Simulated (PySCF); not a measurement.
Gas-phase reaction: 2 SnO + 3 F2 → 2 SnF3 + O2

Method: PySCF energies plus ideal-gas RRHO corrections (1 bar). † marks an energy on the PBE0/def2-TZVP geometry and frequencies; other levels use their own. MP2 and CCSD(T) freeze the core. Open shells (unrestricted): SnF3 (multiplicity 2), O2 (multiplicity 3); the rest are closed-shell singlets. B3LYP is the form with VWN-RPA correlation. Sn: scalar-relativistic def2 core potential, no spin-orbit coupling. SnF3: computed as isolated molecules; such fragments, hydroxides, amides, oligomers or adducts are transient or little studied in the gas. MP2 isn't extrapolated to the basis-set limit. CCSD(T) isn't extrapolated to the basis-set limit. Warning, large T1 diagnostic: SnO (CCSD(T)/def2-TZVPP†).

| level | ΔH°(298 K), kJ |
|---|---|
| B3LYP/def2-TZVP† | (withheld) |
| CCSD(T)/def2-TZVPP† | -1412 |
| M06-2X/def2-TZVP† | -1628 |
| MP2/def2-TZVPP† | (withheld) |
| PBE/def2-SVP | -1367 |
| PBE/def2-TZVP† | -1400 |
| ωB97X-V/def2-TZVP† | (withheld) |

**Question.** Complete the blanks.

**Answer.** 
- B3LYP/def2-TZVP†, ΔH°(298 K), kJ: -1455
- MP2/def2-TZVPP†, ΔH°(298 K), kJ: -1427
- ωB97X-V/def2-TZVP†, ΔH°(298 K), kJ: -1527
